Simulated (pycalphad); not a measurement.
Computed with pycalphad from the COST 507 light-alloy database (1999), at 1 atm. The data set is of 1999 and partly superseded. Amounts are mole fractions of atoms.

Compare equilibrium and Scheil-Gulliver solidification of Al-47.4Zn (at.%).

Both start at the liquidus, 521 °C. In full equilibrium the last liquid goes at 432 °C (range 89 K), and at 427 °C the alloy holds fcc. With no diffusion in the solid (Scheil-Gulliver, steps of 2 K) the liquid lasts to an invariant point at 381 °C (range 140 K), where the last 0.27 of it freezes; the solid then holds fcc 0.81, hcp (Zn) 0.19.

```
last step ahead of the change, T (°C)  liquid left there  liquid composition there (at.%)  solids forming below it
-------------------------------------  -----------------  -------------------------------  -----------------------
521                                                 1.00                          47.4 Zn                      fcc
381                                                 0.27                          88.3 Zn           fcc + hcp (Zn)
```
Solids once formed stay as they are in this model, so peritectic reactions do not proceed; the changes are located to one step.
